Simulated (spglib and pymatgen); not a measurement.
# Li₂Mg: a form to analyse

Space group C2/m (No. 12); a = 11.288 Å, b = 3.108 Å, c = 7.280 Å, α = 90.00°, β = 106.61°, γ = 90.00°

```csv
atom,site,symmetry,x,y,z
Li,4i,m,0.1931,0.0000,0.6364
Li,4i,m,0.1421,0.0000,0.0335
Mg,4i,m,0.0248,0.5000,0.2969
```

Problem. Compute the powder pattern for Mo Kα radiation (λ = 0.71073 Å).

Solution. Simulated powder pattern, Mo Kα, λ = 0.71073 Å (kinematic, ideal powder, no thermal factors, no anomalous dispersion; the 30 strongest lines at most, above 1 %, up to 2θ = 45°):

```json
[
 {"2θ (°)": "5.84", "d (Å)": "6.976", "I/Imax (%)": "16", "hkl": "(001)"},
 {"2θ (°)": "7.53", "d (Å)": "5.408", "I/Imax (%)": "100", "hkl": "(200)"},
 {"2θ (°)": "10.78", "d (Å)": "3.783", "I/Imax (%)": "15", "hkl": "(201)"},
 {"2θ (°)": "11.70", "d (Å)": "3.488", "I/Imax (%)": "28", "hkl": "(002)"},
 {"2θ (°)": "11.97", "d (Å)": "3.408", "I/Imax (%)": "34", "hkl": "(-2 0 2)"},
 {"2θ (°)": "13.66", "d (Å)": "2.988", "I/Imax (%)": "51", "hkl": "(110)"},
 {"2θ (°)": "15.10", "d (Å)": "2.704", "I/Imax (%)": "14", "hkl": "(400)"},
 {"2θ (°)": "15.29", "d (Å)": "2.671", "I/Imax (%)": "23", "hkl": "(111)"},
 {"2θ (°)": "15.64", "d (Å)": "2.611", "I/Imax (%)": "20", "hkl": "(202)"},
 {"2θ (°)": "16.26", "d (Å)": "2.513", "I/Imax (%)": "50", "hkl": "(-4 0 2)"},
 {"2θ (°)": "17.30", "d (Å)": "2.363", "I/Imax (%)": "69", "hkl": "(-1 1 2)"},
 {"2θ (°)": "17.36", "d (Å)": "2.354", "I/Imax (%)": "67", "hkl": "(310)"},
 {"2θ (°)": "17.58", "d (Å)": "2.325", "I/Imax (%)": "25", "hkl": "(003)"},
 {"2θ (°)": "17.71", "d (Å)": "2.309", "I/Imax (%)": "26", "hkl": "(401)"},
 {"2θ (°)": "18.72", "d (Å)": "2.185", "I/Imax (%)": "12", "hkl": "(112)"},
 {"2θ (°)": "19.06", "d (Å)": "2.146", "I/Imax (%)": "21", "hkl": "(-3 1 2)"},
 {"2θ (°)": "19.35", "d (Å)": "2.114", "I/Imax (%)": "9.3", "hkl": "(311)"},
 {"2θ (°)": "22.44", "d (Å)": "1.826", "I/Imax (%)": "8.9", "hkl": "(-5 1 1)"},
 {"2θ (°)": "22.54", "d (Å)": "1.819", "I/Imax (%)": "7.9", "hkl": "(-2 0 4)"},
 {"2θ (°)": "23.18", "d (Å)": "1.769", "I/Imax (%)": "9.1", "hkl": "(113)"},
 {"2θ (°)": "23.33", "d (Å)": "1.758", "I/Imax (%)": "12", "hkl": "(-5 1 2)"},
 {"2θ (°)": "26.43", "d (Å)": "1.554", "I/Imax (%)": "12", "hkl": "(020)"},
 {"2θ (°)": "27.06", "d (Å)": "1.519", "I/Imax (%)": "22", "hkl": "(313)"},
 {"2θ (°)": "28.94", "d (Å)": "1.422", "I/Imax (%)": "15", "hkl": "(-5 1 4)"},
 {"2θ (°)": "29.06", "d (Å)": "1.416", "I/Imax (%)": "14", "hkl": "(-7 1 2)"},
 {"2θ (°)": "31.19", "d (Å)": "1.322", "I/Imax (%)": "14", "hkl": "(-4 2 2)"},
 {"2θ (°)": "31.62", "d (Å)": "1.304", "I/Imax (%)": "13", "hkl": "(-1 1 5)"},
 {"2θ (°)": "31.84", "d (Å)": "1.295", "I/Imax (%)": "13", "hkl": "(711)"},
 {"2θ (°)": "31.93", "d (Å)": "1.292", "I/Imax (%)": "8.2", "hkl": "(023)"},
 {"2θ (°)": "32.00", "d (Å)": "1.289", "I/Imax (%)": "8.4", "hkl": "(421)"}
]
```

Coordinates from mp-1094601 of the Materials Project (computed, not measured). By spglib and pymatgen, symprec 0.01 Å.
